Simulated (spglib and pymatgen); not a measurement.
# Cu₂PO₄F: one structure

Space group C2/c (No. 15); a = 12.9192 Å, b = 6.2589 Å, c = 10.1423 Å, α = 90.00°, β = 119.26°, γ = 90.00°

| atom | site | symmetry | x | y | z |
|---|---|---|---|---|---|
| Cu | 8f | 1 | 0.0613 | 0.2570 | 0.0018 |
| Cu | 8f | 1 | 0.1528 | 0.1151 | 0.3488 |
| P | 8f | 1 | 0.3280 | 0.1067 | 0.1984 |
| O | 8f | 1 | 0.3152 | 0.0859 | 0.5962 |
| O | 8f | 1 | 0.2059 | 0.1552 | 0.1905 |
| O | 8f | 1 | 0.0767 | 0.5697 | 0.1358 |
| O | 8f | 1 | 0.3633 | 0.3018 | 0.1322 |
| F | 8f | 1 | 0.0243 | 0.1190 | 0.4023 |

Primitive lattice vectors (Å):
```
 6.4596  -3.1294   0.0000
 6.4596   3.1294   0.0000
-4.9578   0.0000   8.8480
```

### Question
Compute the reciprocal basis b1, b2, b3 (a_i·b_j = 2π δ_ij).

### Answer
rows in 1/Å:
```
 0.4863  -1.0039   0.2725
 0.4863   1.0039   0.2725
 0.0000   0.0000   0.7101
```

Zone volume 0.6934 Å⁻³.

### Question
How many irreducible k-points remain of a Γ-centred 4×4×3 mesh, with time reversal?

### Answer
17 of 48.

The structure is the DFT-relaxed one (GGA, GGA+U or r2SCAN) of Materials Project entry mp-504476. Analysis: spglib and pymatgen, 0.01 Å.
